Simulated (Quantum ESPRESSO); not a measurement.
```
BaS
1.0
    0.00000     3.19342     3.29019
    3.19342     0.00000     3.29019
    3.19342     3.19342     0.00000
Ba S
1 1
Cartesian
  0.00000   0.00000   0.00000
  3.19342   3.19342   3.29019
```
The cell was made here from a computed Materials Project entry: strained by +2 % along the cube axis and by -1 % across it, atoms relaxed (PBE without dispersion, pw.x of a modified build of Quantum ESPRESSO, symmetry kept). The parent is BaS in Fm-3m; whether this form has been observed was not checked. Stability against distortions was not tested.

A lattice sum over point charges, one formal value an element (Ba +2, S -2), with no Sternheimer factor, costs far less than a self-consistent run. Taken along the main axis of each site's self-consistent tensor, it gives:

```
site         V along that axis, point charges (a.u.)
-----------  ---------------------------------------
Ba (atom 1)                                    0.003
S (atom 2)                                    -0.003
```

### Question
How do the values of PBE PAW (JTH datasets; density from pw.x of Quantum ESPRESSO, gradients reconstructed from it by a script) compare?

### Answer
| site | Vzz, PAW (a.u.) | PAW over point charges |
|---|---|---|
| Ba | 0.378 | 120 |
| S | 0.102 | -33 |
Along that axis the sign differs on S.  Cores are frozen. Against all-electron runs on small test molecules, this scheme's |Vzz| missed by −3 % on S. Ba had no test against all-electron runs. Spin–orbit coupling is left out, a limit on Ba.
